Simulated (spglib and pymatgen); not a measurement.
This cell was written in a non-standard basis with a shifted origin.

```
CELL_PARAMETERS angstrom
      4.65564     2.90937     2.59402
      4.90623     1.41465    -3.28572
     -0.91590     0.97636    -6.55765
ATOMIC_POSITIONS crystal
  B  0.43526 0.48469 0.69080
  Ni 0.43526 0.09508 0.69080
  Ni 0.82487 0.48469 0.69080
  Ni 0.69018 0.98469 0.19080
  Ni 0.18034 0.73961 0.19080
  Ni 0.93526 0.22977 0.19080
  Ni 0.04565 0.87430 0.69080
  Si 0.60193 0.65136 0.19080
  Si 0.26859 0.31803 0.19080
```

### Question
Determine the space group and list the independent atoms.

### Answer
Hexagonal, point group -6m2, Pearson symbol hP9; the primitive cell holds 9 atoms. Sites, in one of the equivalent choices of origin:

Space group P-62m (No. 189); a = 6.072 Å, b = 6.072 Å, c = 2.815 Å, α = 90.00°, β = 90.00°, γ = 120.00°

```csv
atom,site,symmetry,x,y,z
Si,2c,-6..,0.3333,0.6667,0.0000
Ni,3f,m2m,0.0000,0.2451,0.0000
Ni,3g,m2m,0.3896,0.3896,0.5000
B,1b,-62m,0.0000,0.0000,0.5000
```

The structure is the DFT-relaxed one (GGA, GGA+U or r2SCAN) of Materials Project entry mp-4720. By spglib and pymatgen, symprec 0.01 Å.
